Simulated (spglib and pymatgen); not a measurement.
Film: Mn2P, P-62m (No. 189), a = b = 6.0770 Å, c = 3.2384 Å, α = β = 90.00°, γ = 120.00°.

Substrate: GaN, P6₃mc (No. 186), a = b = 3.1889 Å, c = 5.1924 Å, α = β = 90.00°, γ = 120.00°; face (100).

Question: Find a small coincidence cell for low-index faces of Mn2P on GaN (100), and its misfit.

Answer: This is not unique; one that fits is lattice matching after Zur and McGill, cells up to 250 Å², about 3 % in length and 1 % in angle, strain as put on the film; geometry alone, chemistry at the interface ignored.

| film face | film meshes | substrate meshes | area (Å²) | side 1 (Å) | side 2 (Å) | angle (°) | strain 1 (%) | strain 2 (%) |
|---|---|---|---|---|---|---|---|---|
| (001) | none | – | – | – | – | – | – | – |
| (100) | 5 | 6 | 99.3 | 3.19 | 31.15 | 90.0 | -1.5 | +2.5 |
| (110) | 1 | 2 | 33.1 | 3.19 | 10.38 | 90.0 | -1.5 | -1.3 |
| (101) | 6 | 14 | 231.8 | 14.12 | 16.45 | 86.5 | +2.5 | +0.3 |

GaN: Coordinates from mp-804 of the Materials Project (computed, not measured).

Structure: Materials Project mp-1849, relaxed with DFT. Analysis: spglib and pymatgen, 0.01 Å.
